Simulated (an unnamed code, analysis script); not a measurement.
Records of electronic-structure calculations.

### MnSi: E(q) by the generalised Bloch theorem

The structure is cubic, space group P2_13 (No. 198). Conventional cell: a = 4.548 Å, b = 4.548 Å, c = 4.548 Å, α = 90.00°, β = 90.00°, γ = 90.00°. Nearest to Mn lie 7 Si at 2.30 to 2.53 Å. Nearest to Si lie 7 Mn at 2.30 to 2.53 Å. Farther neighbours are not listed.

* method: PBEsol, PAW set soft_1 (files made for PBE); spin spirals by the generalised Bloch theorem, no spin–orbit coupling (and 2 further levels or steps)
* program: the unnamed code and analysis script 1
* settings of one run: cutoff 420 eV, 8×8×8 k-mesh, Fermi-Dirac occupations, smearing width 0.05 eV, cone angle 90 °, wavevectors 8, starting moments 0.98 0.98 0.98 0.98 0 0 0 0 μB
* notes: The database entry behind the starting cell differs from later determinations by our own check (0.1 to 0.3 % short, probably kX units). At some q the unlocked sublattices turned against each other, and such points are left out of a fit. No spin model is given, since this treatment keeps to cells with one magnetic atom. States with other phases between the sublattices can lie lower than any point of this path. In doubt: the program’s search for lower states was switched off, so a lower magnetic state than those reached may exist.
* lowest point of the path: q = 0
* highest point: 34.6 meV a magnetic atom

No spiral that was run lies below the ferromagnetic state at q = 0, and winding the moments costs up to 34.6 meV a magnetic atom. The moments change by at most 29 % from their size at q = 0, so they are itinerant and a model of rigid spins is rough.

Wall times in the study that this comes from, which may hold more runs than are used here (unnamed code, MnSi, 8 atoms, cutoff 420 eV), on shared hosts:

| run | level | k-mesh | hardware | runs | wall time |
| --- | --- | --- | --- | --- | --- |
| SCF | PBEsol, spin-polarised | 6×6×6 | 2 threads of Arm Neoverse V1 | 3 | 23 to 77 s each |
| SCF, from a saved state | PBEsol, spin-polarised | 9×9×9 | 4 threads of Arm Neoverse V1 | 1 | 9.9 s |
| SCF, from a saved state | PBEsol, spin spiral | 8×8×8 | 2 threads of Arm Neoverse V1 | 8 | 72 s to 27 min each |

Each time is that of one step. Some steps read the files of earlier runs, which need not all be listed here.

[Hosts, paths, dates, database ids (printed as entryN), source tags and the programs' standing remarks are cut or masked in the printed files.]
